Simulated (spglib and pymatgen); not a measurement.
Consider the following.

```cif
data_Ir8La10Sn20
_chemical_formula_sum 'La10 Sn20 Ir8'
_space_group_name_H-M_alt 'P 1'
_space_group_IT_number 1
_cell_length_a 14.26248
_cell_length_b 14.26248
_cell_length_c 4.73821
_cell_angle_alpha 90.000
_cell_angle_beta 90.000
_cell_angle_gamma 90.000
loop_
_space_group_symop_operation_xyz
  'x, y, z'
loop_
_atom_site_label
_atom_site_type_symbol
_atom_site_fract_x
_atom_site_fract_y
_atom_site_fract_z
_atom_site_occupancy
La1 La 0.50000 0.50000 0.00000 1
La2 La 0.00000 0.00000 0.00000 1
La3 La 0.67640 0.17640 0.50000 1
La4 La 0.32360 0.82360 0.50000 1
La5 La 0.82360 0.67640 0.50000 1
La6 La 0.17640 0.32360 0.50000 1
La7 La 0.88764 0.38764 0.50000 1
La8 La 0.11236 0.61236 0.50000 1
La9 La 0.61236 0.88764 0.50000 1
La10 La 0.38764 0.11236 0.50000 1
Sn1 Sn 0.56931 0.06931 0.00000 1
Sn2 Sn 0.43069 0.93069 0.00000 1
Sn3 Sn 0.93069 0.56931 0.00000 1
Sn4 Sn 0.06931 0.43069 0.00000 1
Sn5 Sn 0.65458 0.69800 0.00000 1
Sn6 Sn 0.34542 0.30200 0.00000 1
Sn7 Sn 0.30200 0.65458 0.00000 1
Sn8 Sn 0.69800 0.34542 0.00000 1
Sn9 Sn 0.15458 0.80200 0.00000 1
Sn10 Sn 0.84542 0.19800 0.00000 1
Sn11 Sn 0.80200 0.84542 0.00000 1
Sn12 Sn 0.19800 0.15458 0.00000 1
Sn13 Sn 0.66378 0.50501 0.50000 1
Sn14 Sn 0.33622 0.49499 0.50000 1
Sn15 Sn 0.49499 0.66378 0.50000 1
Sn16 Sn 0.50501 0.33622 0.50000 1
Sn17 Sn 0.16378 0.99499 0.50000 1
Sn18 Sn 0.83622 0.00501 0.50000 1
Sn19 Sn 0.99499 0.83622 0.50000 1
Sn20 Sn 0.00501 0.16378 0.50000 1
Ir1 Ir 0.74628 0.52775 0.00000 1
Ir2 Ir 0.25372 0.47225 0.00000 1
Ir3 Ir 0.47225 0.74628 0.00000 1
Ir4 Ir 0.52775 0.25372 0.00000 1
Ir5 Ir 0.24628 0.97225 0.00000 1
Ir6 Ir 0.75372 0.02775 0.00000 1
Ir7 Ir 0.97225 0.75372 0.00000 1
Ir8 Ir 0.02775 0.24628 0.00000 1
```

**Question.** What is the symmetry of this crystal? Give space group, standard cell and sites.

**Answer.** Tetragonal, point group 4/mmm, Pearson symbol tP38; the primitive cell holds 38 atoms. Sites, in one of the equivalent choices of origin:

Space group P4/mbm (No. 127); a = b = 14.2625 Å, c = 4.7382 Å, α = β = γ = 90.00°

```csv
atom,site,symmetry,x,y,z
La,2a,4/m..,0.0000,0.0000,0.0000
La,4h,m.2m,0.1764,0.3236,0.5000
La,4h,m.2m,0.3876,0.1124,0.5000
Sn,4g,m.2m,0.0693,0.4307,0.0000
Sn,8i,m..,0.1980,0.1546,0.0000
Sn,8j,m..,0.0050,0.1638,0.5000
Ir,8i,m..,0.0278,0.2463,0.0000
```

Coordinates from mp-1198240 of the Materials Project (computed, not measured). (spglib and pymatgen; tolerance 0.01 Å.)
